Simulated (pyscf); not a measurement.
H₃C–C(CH₃)(CH₃)–O–B(OH)–OH -> boric acid (HO–B(OH)–OH) + H₂C=C(CH₃)–CH₃ (elimination; singlet surface; C–O, C–H broken, H–O formed). Structures and frequencies: ωB97X-D3(BJ)/def2-SVP in PySCF. Rate constants from transition-state theory at the high-pressure limit, ωB97M-D3(BJ)/def2-TZVP energies (ideal gas, 1 atm, RRHO with modes under 100 cm⁻¹ raised to 100, one conformer, R ln 2 for chiral ones without a mode under 150 cm⁻¹; no tunnelling), k in s⁻¹.

| T (K) | 1000/T | log10 k |
|---|---|---|
| 298 | 3.354 | -30.06 |
| 600 | 1.667 | -7.91 |
| 900 | 1.111 | ? |
| 1200 | 0.833 | 3.18 |

**Question.** Fit an Arrhenius line to the three values, give the activation energy, and predict k at 900 K.

**Answer.** Least squares gives log10 k = 14.12 − 13.18 × 1000/T, so Ea = 13.18 × ln 10 × 1.987 = 60.3 kcal/mol, against an electronic barrier of 63.5. At 900 K the line gives -0.52; the computed value is -0.53 (ΔG‡ = 56.9 kcal/mol), close to the line. On the product side the descent ends in a complex (not fully relaxed), 5.5 kcal/mol under the separated species and 53.1 kcal/mol under the saddle at ωB97X-D3(BJ)/def2-TZVP. At ωB97X-D3(BJ)/def2-TZVP the barrier from the zero used here is 66.1 kcal/mol. This is the saddle that the search found; another between the same sides may lie lower.
